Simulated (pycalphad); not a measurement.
**Phase fractions of Al-0.9Cu-5.6Zn (at.%)**

CALPHAD calculation (pycalphad, COST 507 light-alloy database (1999)), 1 atm. The database dates from 1999; later assessments differ in places, in temperatures and in the compounds included. The system is extrapolated from its subsystems; higher-order compounds may be missing. Phase fractions are per mole of atoms. Kinetics are ignored, which matters at the lower temperatures.

| T (°C) | liquid | fcc | bcc | ALCU_THETA | hcp (Zn) |
|---|---|---|---|---|---|
| 652 | 1.000 | - | - | - | - |
| 602 | 0.185 | 0.815 | - | - | - |
| 552 | - | 1.000 | - | - | - |
| 452 | - | 0.996 | 0.004 | - | - |
| 402 | - | 0.987 | 0.013 | - | - |
| 352 | - | 0.978 | 0.022 | - | - |
| 302 | - | 0.973 | 0.019 | 0.008 | - |
| 252 | - | 0.968 | 0.020 | 0.012 | - |
| 202 | - | 0.962 | 0.026 | 0.011 | - |
| 152 | - | 0.950 | - | 0.026 | 0.023 |
| 102 | - | 0.935 | - | 0.027 | 0.039 |

Database names, with the compositions (at.%) that they take in these runs: ALCU_THETA: Al 67 Cu 33.
